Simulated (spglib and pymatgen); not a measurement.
Space group Cmce (No. 64); a = 16.7289 Å, b = 8.4306 Å, c = 8.5114 Å, α = 90.00°, β = 90.00°, γ = 90.00°

| atom | site | symmetry | x | y | z |
|---|---|---|---|---|---|
| Ba | 16g | 1 | 0.1473 | 0.3323 | 0.3374 |
| Ba | 4b | 2/m.. | 0.5000 | 0.5000 | 0.5000 |
| P | 8d | 2.. | 0.3030 | 0.0000 | 0.0000 |
| P | 8f | m.. | 0.0000 | 0.0967 | 0.0949 |

Task: List all atoms of the conventional cell.

Result: 36 atoms, in fractional coordinates:

| atom | x | y | z |
|---|---|---|---|
| Ba | 0.1473 | 0.1677 | 0.8374 |
| Ba | 0.1473 | 0.3323 | 0.3374 |
| Ba | 0.1473 | 0.6677 | 0.6626 |
| Ba | 0.1473 | 0.8323 | 0.1626 |
| Ba | 0.3527 | 0.1677 | 0.6626 |
| Ba | 0.3527 | 0.3323 | 0.1626 |
| Ba | 0.3527 | 0.6677 | 0.8374 |
| Ba | 0.3527 | 0.8323 | 0.3374 |
| Ba | 0.6473 | 0.1677 | 0.6626 |
| Ba | 0.6473 | 0.3323 | 0.1626 |
| Ba | 0.6473 | 0.6677 | 0.8374 |
| Ba | 0.6473 | 0.8323 | 0.3374 |
| Ba | 0.8527 | 0.1677 | 0.8374 |
| Ba | 0.8527 | 0.3323 | 0.3374 |
| Ba | 0.8527 | 0.6677 | 0.6626 |
| Ba | 0.8527 | 0.8323 | 0.1626 |
| Ba | 0.0000 | 0.0000 | 0.5000 |
| Ba | 0.0000 | 0.5000 | 0.0000 |
| Ba | 0.5000 | 0.0000 | 0.0000 |
| Ba | 0.5000 | 0.5000 | 0.5000 |
| P | 0.1970 | 0.0000 | 0.5000 |
| P | 0.1970 | 0.5000 | 0.0000 |
| P | 0.3030 | 0.0000 | 0.0000 |
| P | 0.3030 | 0.5000 | 0.5000 |
| P | 0.6970 | 0.0000 | 0.0000 |
| P | 0.6970 | 0.5000 | 0.5000 |
| P | 0.8030 | 0.0000 | 0.5000 |
| P | 0.8030 | 0.5000 | 0.0000 |
| P | 0.0000 | 0.0967 | 0.0949 |
| P | 0.0000 | 0.4033 | 0.5949 |
| P | 0.0000 | 0.5967 | 0.4051 |
| P | 0.0000 | 0.9033 | 0.9051 |
| P | 0.5000 | 0.0967 | 0.4051 |
| P | 0.5000 | 0.4033 | 0.9051 |
| P | 0.5000 | 0.5967 | 0.0949 |
| P | 0.5000 | 0.9033 | 0.5949 |

Structure: Materials Project mp-1105231, relaxed with DFT. Analysis: spglib and pymatgen, 0.01 Å.
